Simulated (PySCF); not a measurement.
Gas-phase reaction: InF3 = InF + F2

Computed with PySCF (xtb for GFN2) and rigid-rotor harmonic-oscillator thermochemistry at 1 bar. † marks an energy on the PBE0/def2-TZVP geometry and frequencies; other levels use their own. All species are closed-shell singlets. In: scalar-relativistic def2 core potential, no spin-orbit coupling.

```tsv
level	ΔH°(298 K), kJ
GFN2-xTB	301
M06-2X/def2-TZVP†	___
PBE/def2-SVP	456
PBE0/def2-QZVP†	513
PBE0/def2-SVP†	___
PBE0/def2-TZVP	___
ωB97M-V/def2-TZVP†	518
```

### Question
What belongs in the gaps?

### Answer

- M06-2X/def2-TZVP†, ΔH°(298 K), kJ: 541
- PBE0/def2-SVP†, ΔH°(298 K), kJ: 482
- PBE0/def2-TZVP, ΔH°(298 K), kJ: 505
